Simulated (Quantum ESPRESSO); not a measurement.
What a tighter setting buys: K_POINTS, TeO₃ (Pnma, 16 atoms in the cell)

Cell: a = 5.1311 Å, b = 7.1529 Å, c = 4.9372 Å, α = 90.00°, β = 90.00°, γ = 90.00°.

Method of the run: PBEsol, GBRV 1.5 ultrasoft (PBESOL) pseudopotentials (plane waves; Quantum ESPRESSO).

Base settings: ecutwfc = 40 Ry; ecutrho = 200 Ry; occupations = fixed; potentials = {Te: te_pbesol_v1.uspp.F.UPF, O: o_pbesol_v1.2.uspp.F.UPF}; K_POINTS = automatic 3 2 3 0 0 0; nbnd = 54; conv_thr = 1e-09 Ry.

Misses are taken against the tightest run, automatic 9 6 9 0 0 0, which need not be fully converged itself. The energy is the free energy per atom.

The count of work is k-points × plane waves × bands × iterations; it is no time, and leaves out set-up, grids and terms that scale otherwise. Core times come from one kind of shared machine and are given to one figure; runs under 30 s give none.

The starting cell comes from a database of computed structures (which also holds hypothetical and non-ambient phases and stackings), without a prior relaxation at this level. Its lattice was rescaled by a random factor within 2.5 % of one. In the base run, with a pressure of about 34 GPa the cell is away from its equilibrium volume at this level. In the base run, forces exceed 1 eV/Å.

The runs (K_POINTS): automatic 1 1 1 0 0 0 | automatic 2 1 2 0 0 0 | automatic 2 2 2 0 0 0 | automatic 3 2 3 0 0 0 | automatic 4 3 4 0 0 0 | automatic 5 3 5 0 0 0 | automatic 5 4 6 0 0 0 | automatic 6 5 7 0 0 0 | automatic 7 5 8 0 0 0 | automatic 9 6 9 0 0 0.

Q: Which is the coarsest setting among those run that, with all tighter ones, holds the energy within 20 meV/atom of the reference, and what does it save?

A: automatic 2 1 2 0 0 0, off by 10 meV/atom; it needs 0.040 of the reference's count of work and about 0.05 of the reference's time.

Q: Which is the coarsest setting among those run that, with all tighter ones, holds the energy within 0.5 meV/atom of the reference, and what does it save?

A: automatic 3 2 3 0 0 0, off by 0.30 meV/atom; it needs 0.080 of the reference's count of work and about 0.09 of the reference's time.

Q: What does the step from automatic 2 2 2 0 0 0 to automatic 6 5 7 0 0 0 buy?

A: It takes the miss in the energy from 4.0 to 0.00 meV/atom, for 5.5 times the count of work and roughly 6 times the time.

```tsv
K_POINTS	energy less reference (meV/atom)	pressure less reference (GPa)	largest difference in the force on any atom (eV/Å)	count of work / reference	core time / reference (rough)
automatic 1 1 1 0 0 0	118.88	2.86	0.956	0.0100	–
automatic 2 1 2 0 0 0	10.05	-0.30	0.157	0.040	0.05
automatic 2 2 2 0 0 0	4.04	0.02	0.051	0.087	0.08
automatic 3 2 3 0 0 0	0.30	0.01	0.003	0.080	0.09
automatic 4 3 4 0 0 0	0.05	0.00	0.000	0.18	0.1
automatic 5 3 5 0 0 0	0.02	0.00	0.000	0.18	0.2
automatic 5 4 6 0 0 0	0.00	0.00	0.000	0.36	0.5
automatic 6 5 7 0 0 0	0.00	0.00	0.000	0.48	0.5
automatic 7 5 8 0 0 0	0.00	0.00	0.000	0.60	0.5
automatic 9 6 9 0 0 0	0.00	0.00	0.000	1.0	1
```
